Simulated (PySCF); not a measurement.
Gas-phase reaction: CHF2 + C2H5F ⇌ 3 CH2F

Energies from PySCF (xtb for GFN2), thermal terms from the rigid-rotor harmonic-oscillator model, ideal gas at 1 bar. † marks an energy on the PBE0/def2-TZVP geometry and frequencies; other levels use their own. Open shells (unrestricted): CHF2 (multiplicity 2), CH2F (multiplicity 2); the rest are closed-shell singlets. GFN2 has no spin-polarisation term. CHF2, CH2F: computed as isolated molecules; such fragments, hydroxides, amides, oligomers or adducts are transient or little studied in the gas.

PBE0/def2-QZVP† gives ΔH°(298 K) = 409 kJ.

### Question
What do r2SCAN/def2-TZVP†, HF/def2-TZVP†, GFN2-xTB give?

### Answer
r2SCAN/def2-TZVP†: 395 kJ; HF/def2-TZVP†: 305 kJ; GFN2-xTB: 509 kJ. For scale, ΔH°(298 K) is 409 kJ at this level, 426 kJ at ωB97M-V/def2-TZVP†, and runs from 305 to 509 kJ over the 20 levels computed.
